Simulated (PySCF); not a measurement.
Gas-phase reaction: Si2O2 + 4 H2O → 2 SiO(OH)2 + 4 H

Computed with PySCF and rigid-rotor harmonic-oscillator thermochemistry at 1 bar. † marks an energy on the PBE0/def2-TZVP geometry and frequencies; other levels use their own. MP2 and CCSD(T) freeze the core. Open shells (unrestricted): H (multiplicity 2); the rest are closed-shell singlets. B3LYP is the form with VWN-RPA correlation. Si2O2, SiO(OH)2: computed as isolated molecules; such fragments, hydroxides, amides, oligomers or adducts are transient or little studied in the gas. MP2 isn't extrapolated to the basis-set limit. CCSD(T) isn't extrapolated to the basis-set limit.

```tsv
level	ΔH°(298 K), kJ
B3LYP/def2-TZVP†	…
BLYP/def2-TZVP†	608
CCSD(T)/def2-SVP†	633
M06-2X/def2-TZVP†	595
MP2/def2-SVP†	…
PBE/def2-TZVP†	581
PBE0/def2-QZVP†	612
PBE0/def2-SVP†	602
PBE0/def2-TZVP	…
LDA/def2-TZVP†	629
ωB97X-V/def2-TZVP†	…
```

Q: What belongs in the gaps?

A: 
- B3LYP/def2-TZVP†, ΔH°(298 K), kJ: 619
- MP2/def2-SVP†, ΔH°(298 K), kJ: 540
- PBE0/def2-TZVP, ΔH°(298 K), kJ: 588
- ωB97X-V/def2-TZVP†, ΔH°(298 K), kJ: 593
